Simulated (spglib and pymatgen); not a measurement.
BaSrYBiO6: orthorhombic, a = 8.6223 Å, b = 8.6272 Å, c = 8.6314 Å, α = 90.00°, β = 90.00°, γ = 90.00°.

### Question
Compute d for (-2 3 2) and (1 2 -2) and their interplanar angle.

### Answer
d(-2 3 2) = 2.092 Å, d(1 2 -2) = 2.876 Å, angle between normals 90.0°; both lie in the zone [-10 -2 -7].

### Question
Compute d for (-2 3 0) and (3 3 -2) and their interplanar angle.

### Answer
d(-2 3 0) = 2.392 Å, d(3 3 -2) = 1.839 Å, angle between normals 79.8°; both lie in the zone [-6 -4 -15].

### Question
Give the spacings of the planes (1 -1 3) and (130) and the angle between them.

### Answer
d(1 -1 3) = 2.602 Å, d(130) = 2.728 Å, angle between normals 101.0°; both lie in the zone [-9 3 4].

The structure is the DFT-relaxed one (GGA, GGA+U or r2SCAN) of Materials Project entry mp-1516562. By spglib and pymatgen, symprec 0.01 Å.
